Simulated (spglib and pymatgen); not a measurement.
```cif
data_Nb8Zn16
_chemical_formula_sum 'Nb8 Zn16'
_space_group_name_H-M_alt 'P63/mmc'
_space_group_IT_number 194
_space_group_name_Hall '-P 6c 2c'
_cell_length_a 5.02845
_cell_length_b 5.02845
_cell_length_c 16.26019
_cell_angle_alpha 90.000
_cell_angle_beta 90.000
_cell_angle_gamma 120.000
loop_
_atom_site_label
_atom_site_type_symbol
_atom_site_symmetry_multiplicity
_atom_site_Wyckoff_symbol
_atom_site_fract_x
_atom_site_fract_y
_atom_site_fract_z
_atom_site_occupancy
Nb1 Nb 4 f 0.66667 0.33333 0.15685 1
Nb2 Nb 4 e 0.00000 0.00000 0.09086 1
Zn1 Zn 6 h 0.16078 0.32156 0.25000 1
Zn2 Zn 6 g 0.50000 0.50000 0.50000 1
Zn3 Zn 4 f 0.33333 0.66667 0.12685 1
```

Decompose the zone-centre vibrations into irreducible representations and say which are IR or Raman active.

Point group 6/mmm, 24 atoms in the primitive cell, 72 modes. Γ = 4A1g + A2g + 4B1g + 4E1g + 5E2g + A1u + 6A2u + 2B1u + 6B2u + 8E1u + 7E2u. Acoustic: A2u + E1u. IR active: 5A2u + 7E1u. Raman active: 4A1g + 4E1g + 5E2g. Silent: A2g + 4B1g + A1u + 2B1u + 6B2u + 7E2u. (Labels as in phonopy's character tables, standard setting.)

Structure: Materials Project mp-30798, relaxed with DFT. (spglib and pymatgen; tolerance 0.01 Å.)
